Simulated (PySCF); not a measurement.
Computed shifts of a molecule C2H5BFNO, PBE/pcSseg-1 (PySCF), GIAO, gas phase, equivalent atoms averaged, in ppm (number of nuclei): ¹⁵N: 76.1 (1). ¹³C: 88.7 (1), 83.2 (1). ¹⁹F: -265.7 (1). ¹H: 5.28 (1), 5.05 (1), 4.94 (1), 3.10 (2). References: ¹⁵N against NH3 (σ = 267.0 ppm); ¹¹B against BF3 (σ = 83.9 ppm); ¹⁷O against H2O (σ = 334.3 ppm); ¹³C against TMS (σ = 182.0 ppm); ¹⁹F against CFCl3 (σ = 133.6 ppm); ¹H against TMS (σ = 31.49 ppm), references at their B3LYP-D3(BJ)/def2-TZVP geometries, non-relativistic. Geometry: B3LYP-D3(BJ)/def2-SVP. The values are those of a single conformer.

Problem. Which molecule gave these data?
A. NB1OC[C@@H]1F
B. C/N=C/B(O)F
C. C=COB(N)F
D. C=C(F)B(N)O

Solution. A, NB1OC[C@@H]1F
